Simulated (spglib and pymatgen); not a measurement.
A powder of Pr4MgCo is cubic.

Simulated powder pattern, Mo Kα, λ = 0.71073 Å (kinematic, ideal powder, no thermal factors, no anomalous dispersion; the 18 strongest lines at most, above 1 %, up to 2θ = 45°):

```csv
2θ (°),I/Imax (%)
5.02,16
12.66,53
14.23,64
15.10,100
16.45,32
20.81,12
22.40,12
23.89,22
24.78,66
25.30,17
29.14,15
29.89,13
30.32,13
34.69,12
35.33,12
35.71,20
36.33,19
40.46,8.5
```

Question: Index the lines and give the lattice centring and cell parameters.

Answer: Centring F, a = 14.0540 Å, b = 14.0540 Å, c = 14.0540 Å, α = 90.00°, β = 90.00°, γ = 90.00°. Lines: 5.02° (111), 12.66° (331), 14.23° (422), 15.10° (511)+(333), 16.45° (440), 20.81° (551)+(711), 22.40° (553)+(731), 23.89° (733), 24.78° (822)+(660), 25.30° (555)+(751), 29.14° (755)+(933), 29.89° (10 2 0)+(862), 30.32° (951)+(773), 34.69° (973)+(11 3 3), 35.33° (884)+(12 0 0), 35.71° (11 5 1)+(777), 36.33° (10 6 4)+(12 2 2), 40.46° (13 3 3)+(995). The structure behind the pattern has space group F-43m (No. 216); the lines alone need not fix it.

Coordinates from mp-645130 of the Materials Project (computed, not measured). Analysis: spglib and pymatgen, 0.01 Å.
